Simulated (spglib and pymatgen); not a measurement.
## Co$_{2}$P: one structure

The cell below is in an arbitrary setting: basis, origin, orientation and order of atoms are not standard.

```cif
data_Co8P4
_chemical_formula_sum 'Co8 P4'
_space_group_name_H-M_alt 'P 1'
_space_group_IT_number 1
_cell_length_a 6.69088
_cell_length_b 5.73452
_cell_length_c 8.62016
_cell_angle_alpha 131.701
_cell_angle_beta 124.761
_cell_angle_gamma 31.011
loop_
_space_group_symop_operation_xyz
  'x, y, z'
loop_
_atom_site_label
_atom_site_type_symbol
_atom_site_fract_x
_atom_site_fract_y
_atom_site_fract_z
_atom_site_occupancy
Co1 Co 0.35427 0.62145 0.52993 1
Co2 Co 0.85427 0.69588 0.42663 1
Co3 Co 0.35427 0.28479 0.69327 1
Co4 Co 0.85427 0.19559 0.02993 1
Co5 Co 0.85427 0.56582 0.79657 1
Co6 Co 0.85427 0.85893 0.19327 1
Co7 Co 0.35427 0.91456 0.92663 1
Co8 Co 0.35427 0.78450 0.29657 1
P1 P 0.85427 0.12774 0.73952 1
P2 P 0.35427 0.35264 0.98368 1
P3 P 0.85427 0.37190 0.48368 1
P4 P 0.35427 0.10848 0.23952 1
```

Problem. Find the space group, the conventional cell and the occupied Wyckoff positions.

Solution. Orthorhombic, point group mmm, Pearson symbol oP12; the primitive cell holds 12 atoms. Sites, in one of the equivalent choices of origin:

Space group Pnma (No. 62); a = 5.7345 Å, b = 3.4472 Å, c = 6.4360 Å, α = 90.00°, β = 90.00°, γ = 90.00°

```
atom  site  symmetry       x       y       z
----  ----  --------  ------  ------  ------
Co      4c       .m.  0.4629  0.2500  0.1683
Co      4c       .m.  0.1407  0.7500  0.0650
P       4c       .m.  0.2404  0.2500  0.8779
```

Structure: Materials Project mp-22204, relaxed with DFT. Worked out with spglib and pymatgen to 0.01 Å.
